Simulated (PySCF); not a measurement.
Gas-phase reaction: AlH₃ + 2 HCl → AlCl₂ + 5 H

Computed with PySCF and rigid-rotor harmonic-oscillator thermochemistry at 1 bar. † marks an energy on the PBE0/def2-TZVP geometry and frequencies; other levels use their own. CCSD(T) freezes the core. Open shells (unrestricted): AlCl₂ (multiplicity 2), H (multiplicity 2); the rest are closed-shell singlets. AlH₃: computed as isolated molecules; such fragments, hydroxides, amides, oligomers or adducts are transient or little studied in the gas. CCSD(T) isn't extrapolated to the basis-set limit; its ΔH°(298 K) is 880.2 kJ in def2-SVP and 919.5 kJ in def2-TZVPP. The harmonic model lacks anharmonicity and excited electronic states, which grow with temperature; levels with a mode under 35 cm⁻¹ are left out.

ΔH° and ΔS° at 298 K: BLYP/def2-TZVP† 912 kJ, 282 J/K; CCSD(T)/def2-TZVPP† 920 kJ, 282 J/K; PBE/def2-SVP 848 kJ, 282 J/K; PBE0/def2-SVP† 853 kJ, 282 J/K; r2SCAN/def2-TZVP† 870 kJ, 282 J/K.

Question: With the heat capacities included, give log10 K (1 bar) at 500, 800, 1000, 1200, 2000 K from BLYP/def2-TZVP†, CCSD(T)/def2-TZVPP†, PBE/def2-SVP, PBE0/def2-SVP†, r2SCAN/def2-TZVP†.

Answer: 
```
T (K)  BLYP/def2-TZVP†  CCSD(T)/def2-TZVPP†  PBE/def2-SVP  PBE0/def2-SVP†  r2SCAN/def2-TZVP†
-----  ---------------  -------------------  ------------  --------------  -----------------
500              -80.2                -81.0         -73.6           -74.0              -75.8
800              -43.9                -44.4         -39.7           -40.0              -41.1
1000             -31.6                -32.0         -28.3           -28.5              -29.4
1200             -23.4                -23.7         -20.7           -20.8              -21.6
2000              -6.8                 -7.0          -5.2            -5.2               -5.7
```
